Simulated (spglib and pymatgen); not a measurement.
AlAu₄ structure problem

AlAu$_{4}$: cubic, a = 6.9783 Å, b = 6.9783 Å, c = 6.9783 Å, α = 90.00°, β = 90.00°, γ = 90.00°.

### Question
Compute d for (-2 3 0) and (120) and their interplanar angle.

### Answer
d(-2 3 0) = 1.935 Å, d(120) = 3.121 Å, angle between normals 60.3°; both lie in the zone [0 0 -1].

### Question
Compute d for (0 2 -1) and (-1 3 -1) and their interplanar angle.

### Answer
d(0 2 -1) = 3.121 Å, d(-1 3 -1) = 2.104 Å, angle between normals 19.3°; both lie in the zone [112].

### Question
Give the spacings of the planes (3 -1 2) and (323) and the angle between them.

### Answer
d(3 -1 2) = 1.865 Å, d(323) = 1.488 Å, angle between normals 42.2°; both lie in the zone [-7 -3 9].

Structure: Materials Project mp-1490, relaxed with DFT. Analysis: spglib and pymatgen, 0.01 Å.
